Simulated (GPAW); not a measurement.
# N K-edge XANES of wurtzite (GaN)₁₋ₓ(InN)ₓ at x = 0.5

Aim: the N K edge in wurtzite (GaN)₁₋ₓ(InN)ₓ at x = 0.5, one member of a composition series.

Main program and level: GPAW 26.7.0; X-ray absorption from dipole matrix elements to empty bands, plane-wave PAW LDA.

Report form: the programs' logs are mostly left out.

### Step 1. The starting structure

The cell holds 16 atoms: 4 Ga, 8 N and 4 In. Cell: a = 6.734 Å, b = 5.832 Å, c = 5.444 Å, α = 90.0°, β = 90.0°, γ = 90.0°. 16-atom wurtzite cell, 4 of 8 Ga sites taken by In at random, lattice constants typed for the ends and interpolated (Vegard).

As a file:

```xyz
16
Lattice="6.7340 0.0000 0.0000 0.0000 5.8318 0.0000 0.0000 0.0000 5.4440" Properties=species:S:1:pos:R:3 pbc="T T T"
Ga    6.7187    0.0034    5.4250
N     6.7180    1.9533    0.6765
Ga    6.7295    1.9193    2.7281
N     6.7301    0.0149    3.3877
Ga    1.6926    2.9200    0.0071
N     1.6630    4.8871    0.6644
In    1.6886    4.8617    2.7226
N     1.6892    2.9223    3.3981
In    3.3649    0.0064    5.4332
N     3.3639    1.9439    0.6534
In    3.3706    1.9561    2.7343
N     3.3675    0.0002    3.4003
Ga    5.0644    2.9240    0.0142
N     5.0486    4.8631    0.6688
In    5.0427    4.8577    2.7312
N     5.0715    2.8955    3.3777
```

### Step 2. Relaxation

Bond lengths around the absorber set the edge shape, so the atoms are relaxed before any spectrum.

Input file relax.py:

```python
import numpy as np
from ase import Atoms
from ase.parallel import parprint, paropen
from gpaw import GPAW, PW, FermiDirac, Mixer, MixerDif, setup_paths
from ase.optimize import BFGS

atoms = Atoms('GaNGaNGaNInNInNInNGaNInN',
    cell=[[6.734, 0, 0],
     [0, 5.831815, 0],
     [0, 0, 5.444]],
    scaled_positions=[[0.997722, 0.000584, 0.996505],
     [0.997622, 0.334945, 0.124271],
     [0.999335, 0.329102, 0.50112],
     [0.999416, 0.002547, 0.622285],
     [0.251351, 0.500699, 0.001312],
     [0.246959, 0.838006, 0.122039],
     [0.25075, 0.833649, 0.500107],
     [0.250841, 0.501103, 0.624186],
     [0.499685, 0.001094, 0.998009],
     [0.499543, 0.333332, 0.120014],
     [0.500542, 0.335419, 0.50226],
     [0.500075, 0.00003, 0.624599],
     [0.752067, 0.501394, 0.002615],
     [0.749715, 0.833887, 0.122849],
     [0.748843, 0.832964, 0.501696],
     [0.753125, 0.496499, 0.620438]],
    pbc=True)
atoms.calc = GPAW(legacy_gpaw=True, mode=PW(500, force_complex_dtype=True), xc='LDA', setups={},
    kpts={'size': (3, 3, 3), 'gamma': True}, occupations=FermiDirac(0.08),
    charge=0, mixer=Mixer(0.1, 5, 50), maxiter=150,
    convergence={'density': 0.0001, 'eigenstates': 1e-6}, txt='relax.txt')
steps = []
opt = BFGS(atoms, logfile='-')
opt.attach(lambda: steps.append([atoms.get_potential_energy(), float(np.linalg.norm(atoms.get_forces(), axis=1).max())]))
done = opt.run(fmax=0.05, steps=30)
out = dict(done=bool(done), steps=steps, frac=atoms.get_scaled_positions().tolist())
import json
with paropen('out.json', 'w') as f:
    json.dump(out, f)
```

Started as:

```console
OMP_NUM_THREADS=1 mpirun -n 4 gpaw python relax.py
```

Run time: 4.1 min. Hardware: 4 MPI ranks of Arm Neoverse V1, shared host; peak memory 0.32 GiB.

In 11 steps the energy fell by 1229 meV (energies extrapolated to zero smearing) and the largest force to 0.040 eV/Å. Atom 10 (N; the text counts from 1, the script from 0) is among those that moved most, by 0.18 Å.

### Step 3. The field without a hole

A plain self-consistent run shows whether there is a gap, which decides the set-up of the core-hole run.

Input file scf.py:

```python
import numpy as np
from ase import Atoms
from ase.parallel import parprint, paropen
from gpaw import GPAW, PW, FermiDirac, Mixer, MixerDif, setup_paths
from gpaw.test import gen
setup_paths.insert(0, '.')
gen('N', name='nch1s', xcname='LDA', corehole=(1, 0, 0), write_xml=True)
from gpaw.mpi import world
world.barrier()

atoms = Atoms('GaNGaNGaNInNInNInNGaNInN',
    cell=[[6.734, 0, 0],
     [0, 5.831815, 0],
     [0, 0, 5.444]],
    scaled_positions=[[0.9995705, 0.0064749, 0.9996059],
     [0.9999579, 0.3288882, 0.1334228],
     [0.0002196, 0.332219, 0.5030895],
     [0.9998197, 0.0245064, 0.6401847],
     [0.2396896, 0.4988431, 0.9996652],
     [0.2320154, 0.8242788, 0.1062433],
     [0.2390201, 0.8300207, 0.5003221],
     [0.2328078, 0.4898046, 0.6379603],
     [0.4994885, 0.0002, 0.0014318],
     [0.4999143, 0.3604454, 0.1048353],
     [0.5002392, 0.3417006, 0.5018953],
     [0.4997996, 0.9954619, 0.6107038],
     [0.7601038, 0.4988225, 0.9997695],
     [0.7670996, 0.824435, 0.1061805],
     [0.7605712, 0.8299533, 0.5002841],
     [0.7675397, 0.4898968, 0.6381945]],
    pbc=True)
atoms.calc = calc = GPAW(legacy_gpaw=True, mode=PW(500, force_complex_dtype=True), xc='LDA', setups={3: 'nch1s'},
    kpts={'size': (4, 4, 5), 'gamma': True}, occupations=FermiDirac(0.05),
    charge=0, mixer=Mixer(0.1, 5, 50), maxiter=150,
    convergence={'density': 0.0001, 'eigenstates': 1e-6}, txt='scf.txt')
energy = atoms.get_potential_energy() + calc.get_reference_energy()
ef = calc.get_fermi_level()
out = dict(energy=energy, fermi=ef, forces=atoms.get_forces().tolist())
parprint(f'all-electron energy {energy:.4f} eV, Fermi level {ef:.4f} eV')
ev = np.array([[calc.get_eigenvalues(k, s) for k in range(len(calc.get_ibz_k_points()))] for s in range(calc.get_number_of_spins())])
out['homo'], out['lumo'], out['counts'] = ev[ev < ef].max(), ev[ev > ef].min(), sorted(set((ev < ef).sum((0, 2)).tolist()))
out['filled'] = (ev[:, 0] < ef).sum(1).tolist()
import json
with paropen('out.json', 'w') as f:
    json.dump(out, f)
```

Started as:

```console
OMP_NUM_THREADS=1 mpirun -n 4 gpaw python scf.py
```

It took 1.8 min on 4 MPI ranks; peak memory 0.38 GiB.

The mesh shows a gap of 0.45 eV. The excited electron is kept all the same, so that all members of the series, with or without a gap, are treated alike.

### Step 4. Cell without a hole, the energy reference

The photon energy needs a difference of total energies, so the cell and mesh of the coming hole run are first run without a hole.

Changes to scf.py since step 3:

```diff
@@ -32,3 +32,3 @@
 atoms.calc = calc = GPAW(legacy_gpaw=True, mode=PW(500, force_complex_dtype=True), xc='LDA', setups={3: 'nch1s'},
-    kpts={'size': (4, 4, 5), 'gamma': True}, occupations=FermiDirac(0.05),
+    kpts={'size': (3, 3, 3), 'gamma': True}, occupations=FermiDirac(0.02),
     charge=0, mixer=Mixer(0.1, 5, 50), maxiter=150,
```

The job ended after 44 s (4 MPI ranks; peak memory 0.31 GiB; 3 min of CPU time).

Reference energy: -862437.072 eV with the cores included.

### Step 5. Spectrum with XCH, N atom 4

The holes are 5.4 Å apart. In GPAW the data set carries the hole's charge, so charge=0 means a charged cell and charge=-1 a neutral one. The excited electron is kept in the cell, where it fills the lowest empty states and screens the hole. After the field has converged, empty bands are computed with the density fixed and the dipole matrix elements are summed.

The absorber has 1 Ga at 1.94 Å, 1 Ga at 1.96 Å and 2 In at 2.11 Å (distorted tetrahedral).

Input file xas.py:

```python
import numpy as np
from ase import Atoms
from ase.parallel import parprint, paropen
from gpaw import GPAW, PW, FermiDirac, Mixer, MixerDif, setup_paths
from gpaw.test import gen
setup_paths.insert(0, '.')
gen('N', name='fch1s', xcname='LDA', corehole=(1, 0, 1), write_xml=True)
from gpaw.mpi import world
world.barrier()

atoms = Atoms('GaNGaNGaNInNInNInNGaNInN',
    cell=[[6.734, 0, 0],
     [0, 5.831815, 0],
     [0, 0, 5.444]],
    scaled_positions=[[0.9995705, 0.0064749, 0.9996059],
     [0.9999579, 0.3288882, 0.1334228],
     [0.0002196, 0.332219, 0.5030895],
     [0.9998197, 0.0245064, 0.6401847],
     [0.2396896, 0.4988431, 0.9996652],
     [0.2320154, 0.8242788, 0.1062433],
     [0.2390201, 0.8300207, 0.5003221],
     [0.2328078, 0.4898046, 0.6379603],
     [0.4994885, 0.0002, 0.0014318],
     [0.4999143, 0.3604454, 0.1048353],
     [0.5002392, 0.3417006, 0.5018953],
     [0.4997996, 0.9954619, 0.6107038],
     [0.7601038, 0.4988225, 0.9997695],
     [0.7670996, 0.824435, 0.1061805],
     [0.7605712, 0.8299533, 0.5002841],
     [0.7675397, 0.4898968, 0.6381945]],
    pbc=True)
atoms.calc = calc = GPAW(legacy_gpaw=True, mode=PW(500, force_complex_dtype=True), xc='LDA', setups={3: 'fch1s'},
    kpts={'size': (3, 3, 3), 'gamma': True}, occupations=FermiDirac(0.04),
    charge=-1, mixer=Mixer(0.1, 5, 50), maxiter=150,
    convergence={'density': 0.0001, 'eigenstates': 1e-6}, txt='scf.txt')
energy = atoms.get_potential_energy() + calc.get_reference_energy()
ef = calc.get_fermi_level()
out = dict(energy=energy, fermi=ef, forces=atoms.get_forces().tolist())
parprint(f'all-electron energy {energy:.4f} eV, Fermi level {ef:.4f} eV')
ev = np.array([[calc.get_eigenvalues(k, s) for k in range(len(calc.get_ibz_k_points()))] for s in range(calc.get_number_of_spins())])
out['homo'], out['lumo'], out['counts'] = ev[ev < ef].max(), ev[ev > ef].min(), sorted(set((ev < ef).sum((0, 2)).tolist()))
out['filled'] = (ev[:, 0] < ef).sum(1).tolist()

from ase.units import Ha
from gpaw.xas import dipole_matrix_elements
nb = int(calc.get_number_of_electrons() / 2) + 111
top, nb = nb, nb + 8 + nb // 12
nscf = calc.fixed_density(kpts={'size': (4, 4, 4), 'gamma': True}, nbands=nb,
    convergence={'bands': top, 'eigenstates': 5e-3}, maxiter=60, txt='nscf.txt')
cell = atoms.cell.array
ops = [cell.T @ U.T @ np.linalg.inv(cell.T) for U in nscf.wfs.kd.symmetry.op_scc]
filled = [52]  # bands filled in the ground state, by spin
E = np.arange(-6, 30, 0.1)
fwhm = np.interp(E, [4, 25], [0.9, 3.5])
Y, X, zero, highest = 0, 0, 1e9, 1e9
for spin in range(nscf.get_number_of_spins()):
    wfs = nscf.wfs
    mine = wfs.bd.get_slice()  # this rank's bands
    A = dipole_matrix_elements(wfs.setups[3])
    eps = np.zeros((wfs.kd.nibzkpts, nb))
    d = np.zeros((3, A.shape[1], wfs.kd.nibzkpts, nb), complex)
    for kpt in wfs.kpt_u:
        if kpt.s == spin and 3 in kpt.P_ani:
            eps[kpt.k, mine] = kpt.eps_n * Ha
            d[:, :, kpt.k, mine] = (kpt.weight * wfs.nspins / 2) ** 0.5 * np.inner(A, kpt.P_ani[3])
    world.sum(eps)
    world.sum(d)
    T = np.einsum('amkn,bmkn->abkn', d, d.conj()).real
    T = sum(np.einsum('ai,ijkn,bj->abkn', R, T, R) for R in ops) / len(ops)
    empty = np.ones_like(eps, bool) & (np.arange(nb) >= filled[spin])
    zero, highest = min(zero, eps[empty].min()), min(highest, eps[:, top - 1].min())
    lines = [(eps, T, empty)] if spin == 0 else lines + [(eps, T, empty)]
for eps, T, empty in lines:
    f = np.einsum('aakn->akn', T).reshape(3, -1)
    x = eps.ravel() - zero
    w = np.interp(x, E, fwhm) / 2.35482
    g = np.exp(-0.5 * ((E[:, None] - x) / w) ** 2) / (w * (2 * np.pi) ** 0.5)
    Y = Y + (f * empty.ravel()) @ g.T
    X = X + (f * ~empty.ravel()) @ g.T
out.update(E=E.round(2).tolist(), xas=Y.tolist(), xes=X.tolist(), zero=zero, valid=highest - zero, nk=len(eps), nb=nb)
for i in range(0, len(E), 10):
    parprint(f'{E[i]:7.2f}', *(f'{v:10.3e}' for v in Y[:, i]))
import json
with paropen('out.json', 'w') as f:
    json.dump(out, f)
```

Started as:

```console
OMP_NUM_THREADS=1 mpirun -n 4 gpaw python xas.py
```

Elapsed: 3.2 min, on 4 MPI ranks; peak memory 0.58 GiB; 13 min of CPU time.

The N K spectrum, N atom 4, excited-electron core hole (neutral cell) (energy from the bottom of the conduction band, which holds the excited electron; intensity scaled to a mean of 1 over the first 20 eV):

| E (eV) | isotropic | ε ∥ x | ε ∥ y | ε ∥ z |
| --- | --- | --- | --- | --- |
| -2.0 | 0.00 | 0.00 | 0.00 | 0.00 |
| -1.0 | 0.00 | 0.00 | 0.00 | 0.00 |
| 0.0 | 0.00 | 0.00 | 0.00 | 0.00 |
| 1.0 | 0.07 | 0.08 | 0.08 | 0.04 |
| 2.0 | 0.36 | 0.37 | 0.36 | 0.35 |
| 3.0 | 1.10 | 1.00 | 1.09 | 1.22 |
| 4.0 | 1.73 | 1.87 | 1.54 | 1.78 |
| 5.0 | 2.19 | 2.14 | 1.86 | 2.58 |
| 6.0 | 2.99 | 3.01 | 3.05 | 2.91 |
| 7.0 | 2.15 | 1.49 | 2.65 | 2.30 |
| 8.0 | 1.50 | 0.98 | 1.72 | 1.81 |
| 9.0 | 1.18 | 1.16 | 1.09 | 1.29 |
| 10.0 | 1.01 | 1.24 | 1.09 | 0.71 |
| 11.0 | 0.92 | 1.01 | 1.18 | 0.56 |
| 12.0 | 0.68 | 0.71 | 0.71 | 0.62 |
| 13.0 | 0.52 | 0.50 | 0.38 | 0.68 |
| 14.0 | 0.41 | 0.35 | 0.28 | 0.60 |
| 15.0 | 0.39 | 0.32 | 0.32 | 0.53 |
| 16.0 | 0.47 | 0.38 | 0.46 | 0.56 |
| 17.0 | 0.55 | 0.43 | 0.57 | 0.66 |
| 18.0 | 0.62 | 0.50 | 0.63 | 0.73 |
| 19.0 | 0.69 | 0.59 | 0.73 | 0.75 |
| 20.0 | 0.80 | 0.69 | 0.90 | 0.81 |
| 21.0 | 0.95 | 0.82 | 1.06 | 0.98 |
| 22.0 | 1.07 | 0.93 | 1.10 | 1.17 |
| 23.0 | 1.06 | 0.94 | 1.02 | 1.20 |
| 24.0 | 0.95 | 0.88 | 0.92 | 1.05 |
| 25.0 | 0.85 | 0.83 | 0.87 | 0.84 |
| 26.0 | 0.80 | 0.81 | 0.87 | 0.70 |
| 27.0 | 0.78 | 0.82 | 0.88 | 0.64 |

Main maxima below 24 eV (height): 6.1 eV (3.00) and 22.4 eV (1.08). A K edge sees empty p states on the absorber.

The total-energy difference is 401.77 eV. One term is added: -7.76 eV, since the hole is spin-paired here and a spin-polarised one costs that much less in the free atom (computed apart). The photon energy is then 394.01 eV. The functional leaves an error in such absolute values: in the free atom LDA prices this hole 3.5 eV below PBE (computed apart), and PBE is itself good to a few eV.

### Step 6. Reference energy of the cell

The absorbing element, whose data set is made anew, changes for the next run, so it gets a reference energy of its own.

Changes to scf.py since step 4:

```diff
@@ -6,3 +6,3 @@
 setup_paths.insert(0, '.')
-gen('N', name='nch1s', xcname='LDA', corehole=(1, 0, 0), write_xml=True)
+gen('Ga', name='nch1s', xcname='LDA', corehole=(1, 0, 0), write_xml=True)
 from gpaw.mpi import world
@@ -31,3 +31,3 @@
     pbc=True)
-atoms.calc = calc = GPAW(legacy_gpaw=True, mode=PW(500, force_complex_dtype=True), xc='LDA', setups={3: 'nch1s'},
+atoms.calc = calc = GPAW(legacy_gpaw=True, mode=PW(500, force_complex_dtype=True), xc='LDA', setups={0: 'nch1s'},
     kpts={'size': (3, 3, 3), 'gamma': True}, occupations=FermiDirac(0.02),
```

Started as:

```console
OMP_NUM_THREADS=1 mpirun -n 4 gpaw python scf.py
```

Wall time 45 s (4 MPI ranks); peak memory 0.31 GiB.

Reference energy: -862437.072 eV with the cores included.

### Step 7. Spectrum with XCH, Ga atom 1

The holes are 5.4 Å apart. The excited electron is kept in the cell, where it fills the lowest empty states and screens the hole. After the field has converged, empty bands are computed with the density fixed and the dipole matrix elements are summed.

The absorber has 1 N at 1.96 Å, 2 N at 1.98 Å and 1 N at 2.02 Å (tetrahedral).

Changes to xas.py since step 5:

```diff
@@ -6,3 +6,3 @@
 setup_paths.insert(0, '.')
-gen('N', name='fch1s', xcname='LDA', corehole=(1, 0, 1), write_xml=True)
+gen('Ga', name='fch1s', xcname='LDA', corehole=(1, 0, 1), write_xml=True)
 from gpaw.mpi import world
@@ -31,3 +31,3 @@
     pbc=True)
-atoms.calc = calc = GPAW(legacy_gpaw=True, mode=PW(500, force_complex_dtype=True), xc='LDA', setups={3: 'fch1s'},
+atoms.calc = calc = GPAW(legacy_gpaw=True, mode=PW(500, force_complex_dtype=True), xc='LDA', setups={0: 'fch1s'},
     kpts={'size': (3, 3, 3), 'gamma': True}, occupations=FermiDirac(0.04),
@@ -53,3 +53,3 @@
 E = np.arange(-6, 30, 0.1)
-fwhm = np.interp(E, [4, 25], [0.9, 3.5])
+fwhm = np.interp(E, [4, 25], [1.82, 3.5])
 Y, X, zero, highest = 0, 0, 1e9, 1e9
@@ -58,3 +58,3 @@
     mine = wfs.bd.get_slice()  # this rank's bands
-    A = dipole_matrix_elements(wfs.setups[3])
+    A = dipole_matrix_elements(wfs.setups[0])
     eps = np.zeros((wfs.kd.nibzkpts, nb))
@@ -62,5 +62,5 @@
     for kpt in wfs.kpt_u:
-        if kpt.s == spin and 3 in kpt.P_ani:
+        if kpt.s == spin and 0 in kpt.P_ani:
             eps[kpt.k, mine] = kpt.eps_n * Ha
-            d[:, :, kpt.k, mine] = (kpt.weight * wfs.nspins / 2) ** 0.5 * np.inner(A, kpt.P_ani[3])
+            d[:, :, kpt.k, mine] = (kpt.weight * wfs.nspins / 2) ** 0.5 * np.inner(A, kpt.P_ani[0])
     world.sum(eps)
```

Started as:

```console
OMP_NUM_THREADS=1 mpirun -n 4 gpaw python xas.py
```

Elapsed: 3.5 min, on 4 MPI ranks; peak memory 0.58 GiB; 14 min of CPU time.

The Ga K spectrum, Ga atom 1, excited-electron core hole (neutral cell) (energy from the bottom of the conduction band, which holds the excited electron; intensity scaled to a mean of 1 over the first 20 eV):

| E (eV) | isotropic | ε ∥ x | ε ∥ y | ε ∥ z |
| --- | --- | --- | --- | --- |
| -2.0 | 0.00 | 0.00 | 0.00 | 0.00 |
| -1.0 | 0.00 | 0.00 | 0.00 | 0.00 |
| 0.0 | 0.00 | 0.00 | 0.00 | 0.00 |
| 1.0 | 0.02 | 0.02 | 0.02 | 0.02 |
| 2.0 | 0.18 | 0.21 | 0.16 | 0.15 |
| 3.0 | 0.62 | 0.71 | 0.54 | 0.61 |
| 4.0 | 0.97 | 1.06 | 0.80 | 1.06 |
| 5.0 | 1.05 | 1.06 | 0.90 | 1.20 |
| 6.0 | 1.23 | 1.13 | 1.09 | 1.46 |
| 7.0 | 1.67 | 1.67 | 1.65 | 1.68 |
| 8.0 | 2.14 | 2.35 | 2.45 | 1.63 |
| 9.0 | 1.94 | 2.17 | 2.32 | 1.33 |
| 10.0 | 1.36 | 1.33 | 1.58 | 1.17 |
| 11.0 | 1.08 | 0.84 | 1.16 | 1.25 |
| 12.0 | 0.88 | 0.64 | 0.85 | 1.15 |
| 13.0 | 0.68 | 0.54 | 0.61 | 0.88 |
| 14.0 | 0.61 | 0.54 | 0.52 | 0.77 |
| 15.0 | 0.69 | 0.61 | 0.59 | 0.85 |
| 16.0 | 0.87 | 0.78 | 0.78 | 1.05 |
| 17.0 | 1.07 | 1.02 | 1.01 | 1.19 |
| 18.0 | 1.18 | 1.21 | 1.20 | 1.13 |
| 19.0 | 1.14 | 1.24 | 1.25 | 0.95 |
| 20.0 | 1.03 | 1.12 | 1.14 | 0.82 |
| 21.0 | 0.92 | 1.01 | 0.97 | 0.78 |
| 22.0 | 0.83 | 0.94 | 0.80 | 0.75 |
| 23.0 | 0.76 | 0.88 | 0.65 | 0.77 |
| 24.0 | 0.72 | 0.80 | 0.56 | 0.80 |
| 25.0 | 0.68 | 0.71 | 0.53 | 0.80 |
| 26.0 | 0.65 | 0.63 | 0.57 | 0.75 |
| 27.0 | 0.63 | 0.56 | 0.64 | 0.68 |
| 28.0 | 0.62 | 0.51 | 0.72 | 0.63 |

Main maxima below 27 eV (height): 8.2 eV (2.17) and 18.2 eV (1.18). 

The energy difference (zero at 10382 eV) isn't read as a photon energy: for so heavy an absorber the terms left out (the hole's spin, the functional's error) amount to tens of eV or more.

### Step 8. Summary of results

- absorber and edge: N K, atom 4 of the ground-state input (counted from 1)
- surroundings: 1 Ga at 1.94 Å, 1 Ga at 1.96 Å and 2 In at 2.11 Å (distorted tetrahedral)
- highest intensity below 16 eV: 6.1 eV above the zero, height 3.00
- photon energy of the zero, with the added terms: 394.0 eV (raw 401.8 eV; LDA puts this hole about 4 eV below PBE, itself good to a few eV)

The N K edge of atom 4, with 1 Ga at 1.94 Å, 1 Ga at 1.96 Å and 2 In at 2.11 Å (distorted tetrahedral), has its highest intensity of the first 16 eV at 6.1 eV above the zero, near 400 eV in photon energy (LDA puts this hole about 4 eV below PBE, itself good to a few eV), 3.0 times the mean level of the first 20 eV (Gaussian full width 0.9 eV up to 4 eV, rising linearly to 3.5 eV at 25 eV). At the N K edge of atom 4 polarisation matters most near 7.1 eV, where the curves differ by 1.2 on this scale. The holes are only 5.4 Å apart, so the shape is probably not converged with cell size; no larger cell was run here. The mesh is coarse (0.29 Å⁻¹ between points), so small maxima may be mesh ripples. Lifetime broadening is put in by hand, and intensities beyond about 20 eV depend on it and on the partial waves.

[Logs are printed without paths, hosts, clocks, repeated set-up lines and the standing remarks that a program may print on its own settings, such as how far it seeks lower states.]

[Hosts, paths, dates, database ids (printed as entryN), source tags and the programs' standing remarks are cut or masked in the printed files.]

[Lists of maxima count a maximum above −3 eV only where it reaches 4 % of the highest in the window and stands out from its surroundings by 2 % of it (1.5 % where it reaches 55 %); shoulders and weaker maxima are passed over, and of the rest the first, up to two pre-edge ones and the few strongest are named.]
